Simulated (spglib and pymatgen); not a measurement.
ZnSb: orthorhombic, a = 6.2227 Å, b = 7.7340 Å, c = 8.1402 Å, α = 90.00°, β = 90.00°, γ = 90.00°.

### Question
Give the spacings of the planes (233) and (3 -1 -1) and the angle between them.

### Answer
d(233) = 1.602 Å, d(3 -1 -1) = 1.945 Å, angle between normals 79.3°; both lie in the zone [0 1 -1].

### Question
Give the spacings of the planes (1 -1 1) and (1 3 -2) and the angle between them.

### Answer
d(1 -1 1) = 4.165 Å, d(1 3 -2) = 2.056 Å, angle between normals 117.8°; both lie in the zone [-1 3 4].

### Question
Give the spacings of the planes (130) and (032) and the angle between them.

### Answer
d(130) = 2.382 Å, d(032) = 2.178 Å, angle between normals 38.7°; both lie in the zone [6 -2 3].

Coordinates from mp-753 of the Materials Project (computed, not measured). By spglib and pymatgen, symprec 0.01 Å.
